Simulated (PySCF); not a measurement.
Vertical excitations of a molecule C4H10Se from TDA-B3LYP/def2-SVPD run with PySCF 2.14.0, as energy in eV (oscillator strength): 4.50 (0.000), 5.32 (0.028), 5.46 (0.029), 5.94 (0.020), 6.08 (0.011), 6.50 (0.012). Lowest triplet (TDA): 4.09 eV. Geometry optimised at B3LYP-D3(BJ)/def2-SVP. One conformer was computed; it need not be the lowest.

### Question
Identify the compound among the candidates.
(A) CCC[Se]C
(B) CC[Se]CC
(C) CC[C@@H](C)[SeH]
(D) C[Se]C(C)C

### Answer
B, CC[Se]CC
